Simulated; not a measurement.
# ZrSnO3 (model cell, started as cubic perovskite with Zr in the octahedra): phonons and vibrational spectra, part 2 of 3

How does ZrSnO3 (model cell, started as cubic perovskite with Zr in the octahedra) vibrate, and is this structure a minimum?

DFT PBEsol, scalar-relativistic, plane waves, PAW; PAW set soft_1.

So far: Set-up; Bringing the structure to rest. The relaxed cell has a = 4.129 Å (conventional setting).

The structure was built from a prototype and need not be the compound's stable phase.

## (3) Relaxing to small forces for the phonons, k-mesh 8×8×8

Phonons need a cell at rest on their own settings, so the relaxation is repeated with tight tolerances on forces and stress on the k mesh and occupations of the first response run.

input.yaml reads:

```yaml
crystal:
  lattice:
    - [4.1285276815, 0.0, 0.0]
    - [0.0, 4.1285276815, 0.0]
    - [0.0, 0.0, 4.1285276815]
  atoms:
    - { symbol: Sn, position: [0.0, 0.0, 0.0] }
    - { symbol: Zr, position: [0.5, 0.5, 0.5] }
    - { symbol: O, position: [0.5, 0.5, 0.0] }
    - { symbol: O, position: [0.5, 0.0, 0.5] }
    - { symbol: O, position: [0.0, 0.5, 0.5] }
kpoints:
  mp_grid: { grid: [8, 8, 8] }
hamiltonian:
  xc: pbesol
  pseudopotentials: { kind: paw, paw: { folder: soft_1 }, xc_functional: pbe }
scf:
  occupations: { method: fixed }
output:
  forces: true
  stress: true
  eigenvalues: true
  write_density: true
  write_potential: true
  elf: true
  volumetric_format: npy
relax:
  adjacent_minimum: "off"
  f_tol: 0.001
  max_steps: 60
  cell: { stress_tol: 0.01 }
```

The run is started by

```sh
$ dft run input.yaml --threads 8 --pin off --max-ram 16384MiB --backend cpu --events-out ev --progress --plain --runs-dir out
```

Numbers of over 12 decimals in the logs are rounded to 6 here.

Log:

```text
[...]
Crystal: 5 atoms, lattice volume = 70.370 Å³
Basis set: ecut = 420 eV, 1357 PW (Γ), exchange–correlation on 60×60×60 points (8 copies of the dense FFT grid, shifted against one another)
Bands: 27, of which v1, the nominal top of the filled ones, is band 22 counted from 1 (21 counted from 0)
Symmetry: 48 space group operations
[...]
k-points: 35 of 512
[...]
--- Relaxed structure (1 steps of the walk, 1 accepted, 1 SCFs on fresh bases) ---
[...]
cell:  # Å, volume = 70.3697 Å³
    - [4.1285276815, 0.0, 0.0]
    - [0.0, 4.1285276815, 0.0]
    - [0.0, 0.0, 4.1285276815]
  atoms:
    - { symbol: Sn, position: [0.0, 0.0, 0.0] }
    - { symbol: Zr, position: [0.5, 0.5, 0.5] }
    - { symbol: O, position: [0.5, 0.5, 0.0] }
    - { symbol: O, position: [0.5, 0.0, 0.5] }
    - { symbol: O, position: [0.0, 0.5, 0.5] }
[key lines of the parts left out:]
SCF converged after 6 iterations
Free energy (F): -11765.203679 eV
Fermi energy:    9.527980 eV
P = ⅓ Tr σ = -0.0088 GPa (-0.088 kbar)
```

Elapsed: 1.1 s, on 8 threads of Intel Xeon 6975P-C (Granite Rapids), shared host; peak memory 0.55 GiB; 5.3 s of CPU time.

Little changed from the start: no atom moved by 0.005 Å and no cell edge by 0.1 %.

This step gave:

- pressure: -0.008825 GPa

ELF in the ac plane at fractional y = 0.500, with atoms of Zr and O within 0.2 Å of it. It is the smooth field of the valence electrons, not physical close to the nuclei.

Ten even steps from '0' (0.03) to '9' (0.82), each cell a mean:
```
00038987996200
00026999984100
32002455531012
76310133210146
99722699851389
89834987982599
48946952793597
69935965893598
99723799961499
88511356420268
43101234321023
00015799873000
00038998996200
00048964897300
```
Columns run along a (4.1 Å), rows up along c (4.1 Å). Atoms in or near the plane, at fractional coordinates: Zr at (0.50, 0.50), O at (0.50, 0.00), O at (0.00, 0.50).

Valence density in the ac plane at fractional y = 0.500, with atoms of Zr and O within 0.2 Å of it. It is the smooth field of the valence electrons, not physical close to the nuclei.

Values in e/Å³, 14 rows by 14 columns, each cell a mean:
```
0.0 0.0 0.1 0.2 0.6 1.7 4.8 6.0 3.6 1.3 0.3 0.1 0.1 0.0
0.1 0.1 0.1 0.1 0.4 1.0 2.3 2.8 1.7 0.8 0.2 0.1 0.1 0.1
0.1 0.1 0.1 0.1 0.2 0.4 0.8 0.9 0.6 0.4 0.2 0.1 0.1 0.1
0.4 0.3 0.2 0.2 0.2 0.4 0.8 0.9 0.7 0.4 0.2 0.2 0.2 0.3
1.6 1.2 0.5 0.3 0.5 1.2 2.4 2.7 2.0 1.0 0.4 0.4 0.8 1.3
4.5 3.1 1.1 0.6 1.0 2.4 3.9 4.1 3.5 2.0 0.7 0.6 1.7 3.6
7.6 5.2 1.7 0.8 1.4 3.2 4.2 3.9 4.1 2.7 0.9 0.9 2.8 6.0
6.1 4.2 1.4 0.7 1.2 2.9 4.2 4.2 3.9 2.4 0.8 0.8 2.3 4.8
2.2 1.5 0.7 0.4 0.6 1.5 2.9 3.2 2.4 1.2 0.4 0.4 1.0 1.7
0.7 0.5 0.3 0.2 0.3 0.6 1.2 1.4 1.0 0.5 0.2 0.2 0.4 0.6
0.2 0.2 0.1 0.1 0.2 0.4 0.7 0.8 0.6 0.3 0.2 0.1 0.1 0.2
0.1 0.1 0.1 0.1 0.3 0.7 1.4 1.7 1.1 0.5 0.2 0.1 0.1 0.1
0.0 0.0 0.1 0.2 0.5 1.5 4.2 5.2 3.1 1.2 0.3 0.1 0.1 0.0
0.0 0.0 0.1 0.2 0.7 2.2 6.1 7.6 4.5 1.6 0.4 0.1 0.1 0.0
```
Columns run along a (4.1 Å), rows up along c (4.1 Å). Atoms in or near the plane, at fractional coordinates: Zr at (0.50, 0.50), O at (0.50, 0.00), O at (0.00, 0.50).

Electrostatic potential energy in the ac plane at fractional y = 0.500, with atoms of Zr and O within 0.2 Å of it. With pseudopotentials it is smooth inside the atoms' cores, unlike the true potential.

Ten even steps from '_' (-48 eV) to '@' (14 eV), each cell a mean:
```
@@@@@@@@@@**--::==##@@@@@@@@
@@@@@@@@@@%%++==**@@@@@@@@@@
@@@@@@@@@@@@%%%%%%@@@@@@@@@@
@@@@@@@@%%##****##%%@@@@@@@@
**##@@%%##==::..::++%%@@@@##
--==##%%++::______::##%%**==
..--**%%==..______..**%%==::
::--##%%==..______::**%%++--
++**@@%%**--....::==##@@%%**
@@@@@@@@%%**====++##%%@@@@@@
@@@@@@@@@@%%%%%%%%%%@@@@@@@@
@@@@@@@@@@@@##**##@@@@@@@@@@
@@@@@@@@@@**----==##@@@@@@@@
@@@@@@@@@@++::..--**@@@@@@@@
```
Columns run along a (4.1 Å; values clipped at the 3rd and 97th percentile), rows up along c (4.1 Å). Atoms in or near the plane, at fractional coordinates: Zr at (0.50, 0.50), O at (0.50, 0.00), O at (0.00, 0.50).

The forces vanish by symmetry and the pressure is -0.009 GPa, within the tolerances set. The cell now holds 14.07 Å³/atom.

## (4) A first phonon run

The phonons are first tried on the mesh that the gap suggested.

input.yaml, the sections that differ from step 3:

```yaml
output:
  eigenvalues: true
phonons:
  method: dfpt
  dielectric: true
  rigid_motions: translations
# crystal, kpoints, hamiltonian, scf: as in step 3
# relax: removed
```

Log:

```text
[...]
Crystal: 5 atoms, lattice volume = 70.370 Å³
Basis set: ecut = 420 eV, 1357 PW (Γ), exchange–correlation on 60×60×60 points (8 copies of the dense FFT grid, shifted against one another)
Bands: 27, of which v1, the nominal top of the filled ones, is band 22 counted from 1 (21 counted from 0)
Symmetry: 48 space group operations
k-points: 170 of 512 (irreducible under 2 space group operations, time reversal used)
[...]
optical modes at Γ + LO–TO along q̂ = [1.0000, 0.0000, 0.0000]:
      ω (cm⁻¹)  modes    IR ((D/Å)²/amu)
[...]
optical modes at Γ + LO–TO along q̂ = [0.0000, 1.0000, 0.0000]:
      ω (cm⁻¹)  modes    IR ((D/Å)²/amu)
[...]
optical modes at Γ + LO–TO along q̂ = [0.0000, 0.0000, 1.0000]:
      ω (cm⁻¹)  modes    IR ((D/Å)²/amu)
[...]
151.67      2            15.9534
        303.30      1            15.8310
        563.29      2            52.1715
        682.90      1            49.7090
[key lines of the parts left out:]
SCF converged after 10 iterations
Free energy (F): -11765.203679 eV
Fermi energy:    9.527981 eV
```

Wall time 20 s (8 threads); peak memory 1.6 GiB; 2.1 min of CPU time.

Numbers from this step:

| Item | Value |
| --- | --- |
| sum-rule residual before enforcement | 8.82e-5 eV/Å² |
| miss of the charge sum rule | 0.005172 e |
| estimated error of the dielectric tensor | 0.03375 |
| estimated error of the Born charges | 0.05285 e |
| point group | m-3m |
| highest optical mode at the zone centre (no LO-TO term) | 563.3 cm⁻¹ |
| lowest optical zone-centre mode | -187.6 cm⁻¹ |
| mean high-frequency dielectric constant | 7.838 |
| largest Born charge (third of the trace) | 5.897 e |
| top of the zone-centre spectrum with the field | 682.9 cm⁻¹ |

The highest optical mode at Γ without the field comes at 563.3 cm⁻¹, but the log warns of the mesh: “the force constants stand on the 8×8×8 k-mesh, whose period is 11.38 times the interband length at k = (0.0000, 0.0000, -0.5000), direct gap 1.690 eV, under 14: take them and everything formed from them as unconverged”.

## (5) Relaxing to small forces for the phonons, k-mesh 12×12×12

The k mesh is raised to 12×12×12 since a zone-centre run on the first mesh warned that it was too coarse for the force constants, and the cell is relaxed again on it.

input.yaml, the sections that differ from step 4:

```yaml
kpoints:
  mp_grid: { grid: [12, 12, 12] }
output:
  forces: true
  stress: true
  eigenvalues: true
  write_density: true
  write_potential: true
  elf: true
  volumetric_format: npy
relax:
  adjacent_minimum: "off"
  f_tol: 0.001
  max_steps: 60
  cell: { stress_tol: 0.01 }
# crystal, hamiltonian, scf: as in step 4
# phonons: removed
```

Log:

```text
[...]
Crystal: 5 atoms, lattice volume = 70.370 Å³
Basis set: ecut = 420 eV, 1357 PW (Γ), exchange–correlation on 60×60×60 points (8 copies of the dense FFT grid, shifted against one another)
Bands: 27, of which v1, the nominal top of the filled ones, is band 22 counted from 1 (21 counted from 0)
Symmetry: 48 space group operations
[...]
k-points: 84 of 1728
[...]
--- Relaxed structure (1 steps of the walk, 1 accepted, 1 SCFs on fresh bases) ---
[...]
cell:  # Å, volume = 70.3697 Å³
    - [4.1285276815, 0.0, 0.0]
    - [0.0, 4.1285276815, 0.0]
    - [0.0, 0.0, 4.1285276815]
  atoms:
    - { symbol: Sn, position: [0.0, 0.0, 0.0] }
    - { symbol: Zr, position: [0.5, 0.5, 0.5] }
    - { symbol: O, position: [0.5, 0.5, 0.0] }
    - { symbol: O, position: [0.5, 0.0, 0.5] }
    - { symbol: O, position: [0.0, 0.5, 0.5] }
[key lines of the parts left out:]
SCF converged after 6 iterations
Free energy (F): -11765.203690 eV
Fermi energy:    9.527915 eV
P = ⅓ Tr σ = -0.0099 GPa (-0.099 kbar)
```

Run time: 1.9 s. Hardware: 8 threads; peak memory 0.59 GiB.

Little changed from the start: no atom moved by 0.005 Å and no cell edge by 0.1 %.

Numbers from this step:

| Property | Result |
| --- | --- |
| pressure | -0.009892 GPa |

The forces vanish by symmetry and the pressure is -0.010 GPa, within the tolerances set. The cell now holds 14.07 Å³/atom.

## (6) Modes at Γ

The zone centre comes first: it holds the modes that light can see, as far as symmetry allows. The response to a homogeneous field gives the Born charges and the dielectric tensor.

input.yaml, the sections that differ from step 5:

```yaml
output:
  eigenvalues: true
phonons:
  method: dfpt
  dielectric: true
  rigid_motions: translations
# crystal, kpoints, hamiltonian, scf: as in step 5
# relax: removed
```

Log:

```text
[...]
Crystal: 5 atoms, lattice volume = 70.370 Å³
Basis set: ecut = 420 eV, 1357 PW (Γ), exchange–correlation on 60×60×60 points (8 copies of the dense FFT grid, shifted against one another)
Bands: 27, of which v1, the nominal top of the filled ones, is band 22 counted from 1 (21 counted from 0)
Symmetry: 48 space group operations
k-points: 518 of 1728 (irreducible under 2 space group operations, time reversal used)
[...]
SCF iter   1: F=—  HF=-11765.845332 eV  |F-HF|=—  |Δ(HF+E_count)|=         —  Δρ=5.08e-2  dr2=2.26e0  ethr=3.10e-3  ⟨swp⟩=4.6  Hψ=55536  notcnv=0  defer=1075
[...]
SCF iter  10: F=-11765.203690 eV  HF=-11765.203690 eV  |F-HF|=1.27e-11  |Δ(HF+E_count)|=  2.91e-11  Δρ=1.40e-7  dr2=1.17e-11  ethr=1.00e-12  ⟨swp⟩=12.2  Hψ=85179  notcnv=0
SCF 1 converged in 10 iterations: F = -11765.203690 eV  dr2 = 1.17e-11
[...]
Bands: 23, of which v1, the nominal top of the filled ones, is band 22 counted from 1 (21 counted from 0)
k-points: 56 of 1728
[...]
Eigensolver: Dense (56 Hₖ)
SCF iter   1: F=—  HF=-11765.193557 eV  |F-HF|=—  |Δ(HF+E_count)|=         —  Δρ=3.28e-4  dr2=1.42e-5  ethr=1.00e-1
[...]
SCF iter   4: F=-11765.193558 eV  HF=-11765.193558 eV  |F-HF|=8.91e-11  |Δ(HF+E_count)|=   1.31e-7  Δρ=2.63e-6  dr2=3.24e-9  ethr=1.36e-9
SCF 1 converged in 4 iterations: F = -11765.193558 eV  dr2 = 3.24e-9
[...]
SCF converged after 10 iterations
Free energy (F): -11765.203690 eV
[...]
Internal energy: -11765.203690 eV  (E = F + TS)
E sigma→0 (E₀):  -11765.203690 eV
Fermi energy:    9.527916 eV
[...]
--- Band table (eV; the first three rows and the last of 518) ---
  k-point 0: bands = [... 18 lower, 8.0800, 8.7293, 8.7293, 8.7293, 12.8077, 12.8077, 12.8077, 15.1267, ... 1 higher]
  k-point 1: bands = [... 18 lower, 8.0546, 8.5259, 8.7140, 8.7140, 12.8148, 12.9556, 12.9556, 14.7548, ... 1 higher]
  k-point 2: bands = [... 18 lower, 7.9863, 8.1615, 8.6893, 8.6893, 12.8343, 13.3323, 13.3323, 13.9791, ... 1 higher]
  k-point 517: bands = [... 18 lower, 5.5719, 9.0883, 9.0883, 9.0883, 14.4481, 14.4481, 14.4481, 16.4792, ... 1 higher]
[...]
ASR residual: 1.823e-4 → 0.000e0 eV/Å²; symmetrization residual: 4.800e-6 eV/Å²
  ASR residual per site (eV/Å²): 1.82e-4 9.54e-5 1.01e-4 1.01e-4 1.01e-4
[...]
ε∞ (high-frequency dielectric tensor):
        7.842932     0.000000     0.000000
        0.000000     7.842932     0.000000
        0.000000     0.000000     7.842932
[...]
Born effective charges Z* (e; rows j = field, columns β = displacement):
    site 0:
         4.29122   -0.00000    0.00000
        -0.00000    4.29122   -0.00000
         0.00000    0.00000    4.29122
    site 1:
         5.89709    0.00000    0.00000
         0.00000    5.89709   -0.00000
        -0.00000    0.00000    5.89709
    site 2:
        -2.65886    0.00000    0.00000
        -0.00000   -2.65886    0.00000
         0.00000   -0.00000   -4.87058
    site 3:
        -2.65886    0.00000    0.00000
         0.00000   -4.87058   -0.00000
         0.00000    0.00000   -2.65886
    site 4:
        -4.87058   -0.00000   -0.00000
        -0.00000   -2.65886   -0.00000
         0.00000    0.00000   -2.65886
  Z* charge neutrality: 1.003e-3 e pre-enforcement
[...]
optical modes at Γ without the LO–TO term, one row a degenerate level:
      ω (cm⁻¹)  modes    IR ((D/Å)²/amu)
       -187.57      3            98.7166
        -55.60      3             0.0000
        151.70      3            23.9483
        563.30      3            78.2477
  optical modes at Γ + LO–TO along q̂ = [1.0000, 0.0000, 0.0000]:
      ω (cm⁻¹)  modes    IR ((D/Å)²/amu)
       -187.57      2            65.8111
        -55.60      3             0.0000
         75.69      1             1.4354
        151.70      2            15.9655
        303.28      1            15.8406
        563.30      2            52.1651
        682.82      1            49.6949
  optical modes at Γ + LO–TO along q̂ = [0.0000, 1.0000, 0.0000]:
      ω (cm⁻¹)  modes    IR ((D/Å)²/amu)
       -187.57      2            65.8111
        -55.60      3             0.0000
         75.69      1             1.4354
        151.70      2            15.9655
        303.28      1            15.8406
        563.30      2            52.1651
        682.82      1            49.6949
  optical modes at Γ + LO–TO along q̂ = [0.0000, 0.0000, 1.0000]:
      ω (cm⁻¹)  modes    IR ((D/Å)²/amu)
       -187.57      2            65.8111
        -55.60      3             0.0000
         75.69      1             1.4354
        151.70      2            15.9655
        303.28      1            15.8406
        563.30      2            52.1651
        682.82      1            49.6949
```

Run time: 52 s. Hardware: 8 threads; peak memory 3.7 GiB; 5.7 min of CPU time.

Reading the cycles: dr2 is the Hartree energy of the density residual (eV), the measure of convergence; HF is the Harris–Foulkes estimate of the energy, which meets the free energy F at convergence.

This step gave:

- sum-rule residual before enforcement: 1.82e-4 eV/Å²
- miss of the charge sum rule: 0.001003 e
- estimated error of the dielectric tensor: 0.02480
- estimated error of the Born charges: 0.02330 e
- mean high-frequency dielectric constant: 7.843
- top of the zone-centre spectrum with the field: 682.8 cm⁻¹

Without the LO-TO term. Patterns of degenerate modes are one choice out of their space. The modes at Γ (shares of kinetic energy by element, %) (negative means imaginary):

```tsv
mode	frequency (cm⁻¹)	symmetry	Sn %	Zr %	O %
1	-187.6	T1u	30	0	70
2	-187.6	T1u	30	0	70
3	-187.6	T1u	30	0	70
4	-55.6	T2u	0	0	100
5	-55.6	T2u	0	0	100
6	-55.6	T2u	0	0	100
7	0.0	acoustic	46	35	19
8	0.0	acoustic	46	35	19
9	0.0	acoustic	46	35	19
10	151.7	T1u	24	60	17
11	151.7	T1u	24	60	17
12	151.7	T1u	24	60	17
13	563.3	T1u	0	5	95
14	563.3	T1u	0	5	95
15	563.3	T1u	0	5	95
```

Displacements in mode 3 (-187.6 cm⁻¹), the largest set to 1:
```
Sn1  0.06 -0.06 -0.35
Zr2 -0.01  0.01  0.04
O3  -0.17  0.18  0.37
O4  -0.17  0.06  1.00
O5  -0.06  0.18  1.00
```

Displacements in mode 11 (151.7 cm⁻¹), the largest set to 1:
```
Sn1 -0.04  0.48 -0.56
Zr2  0.07 -0.86  1.00
O3  -0.06  0.76  0.19
O4  -0.06 -0.16 -0.88
O5   0.01  0.76 -0.88
```

Optical modes at the zone centre, without and with the macroscopic field of the longitudinal modes; each column is sorted by frequency, so a row need not hold one and the same mode. Modes with and without the field, by row:

```tsv
rank among optical modes	no field (cm⁻¹)	q along (1, 0, 0) (cm⁻¹)
1	-187.6	-187.6
2	-187.6	-187.6
3	-187.6	-55.6
4	-55.6	-55.6
5	-55.6	-55.6
6	-55.6	75.7
7	151.7	151.7
8	151.7	151.7
9	151.7	303.3
10	563.3	563.3
11	563.3	563.3
12	563.3	682.8
```

Born charge (rows field, columns displacement) (e), principal values of the symmetric part by kind of site:

```tsv
atom	atoms with these values	low	middle	high	mean
Sn1	1	4.29	4.29	4.29	4.29
Zr2	1	5.90	5.90	5.90	5.90
O3	3	-4.87	-2.66	-2.66	-3.40
```

In full for Sn1:

```
4.29 0.00 0.00
0.00 4.29 0.00
0.00 0.00 4.29
```

High-frequency dielectric tensor:

```
7.84 0.00 0.00
0.00 7.84 0.00
0.00 0.00 7.84
```

Transverse modes; imaginary modes are left out. Infrared lines, with heights relative to the strongest:

```tsv
position (cm⁻¹)	label	relative intensity
152	T1u	31
563	T1u	100
```

Before it was imposed, the acoustic sum rule was missed by 1.8e-4 eV/Å² and the charge sum rule by 0.0010 e. Small misses are needed for a sound result but don't prove that mesh and cutoff are converged. Against the first mesh the highest mode moved by +0.0 cm⁻¹. The lowest optical mode is imaginary, 187.6i cm⁻¹, so the energy falls along it.

(Part 2 of 3 ends here.)

[Logs are printed without paths, hosts, clocks, repeated set-up lines and the standing remarks that a program may print on its own settings, such as how far it seeks lower states.]

[Hosts, paths, dates, database ids (printed as entryN), source tags and the programs' standing remarks are cut or masked in the printed files.]
